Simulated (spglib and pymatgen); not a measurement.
Nd3MnAlS7: a form to analyse

```
CELL_PARAMETERS angstrom
     10.00315     0.00000     0.00000
     -5.00157     8.66298     0.00000
      0.00000     0.00000     6.11143
ATOMIC_POSITIONS crystal
  Nd 0.37672 0.23016 0.74128
  Nd 0.14656 0.37672 0.24128
  Nd 0.76984 0.14656 0.74128
  Nd 0.62328 0.76984 0.24128
  Nd 0.85344 0.62328 0.74128
  Nd 0.23016 0.85344 0.24128
  Mn 0.00000 0.00000 0.52091
  Mn 0.00000 0.00000 0.02091
  Al 0.66667 0.33333 0.16296
  Al 0.33333 0.66667 0.66296
  S  0.66667 0.33333 0.52822
  S  0.33333 0.66667 0.02822
  S  0.23944 0.14418 0.29466
  S  0.09526 0.23944 0.79466
  S  0.85582 0.09526 0.29466
  S  0.76056 0.85582 0.79466
  S  0.90474 0.76056 0.29466
  S  0.14418 0.90474 0.79466
  S  0.52085 0.09765 0.01476
  S  0.42320 0.52085 0.51476
  S  0.90235 0.42320 0.01476
  S  0.47915 0.90235 0.51476
  S  0.57680 0.47915 0.01476
  S  0.09765 0.57680 0.51476
```

Compute the reciprocal basis b1, b2, b3 (a_i·b_j = 2π δ_ij).

rows in 1/Å:
```
0.6281  0.3626  0.0000
0.0000  0.7253  0.0000
0.0000  0.0000  1.0281
```

Zone volume 0.4684 Å⁻³.

How many irreducible k-points remain of a Γ-centred 3×3×4 mesh, with time reversal?

9 of 36.

Coordinates from mp-864652 of the Materials Project (computed, not measured). Analysis: spglib and pymatgen, 0.01 Å.
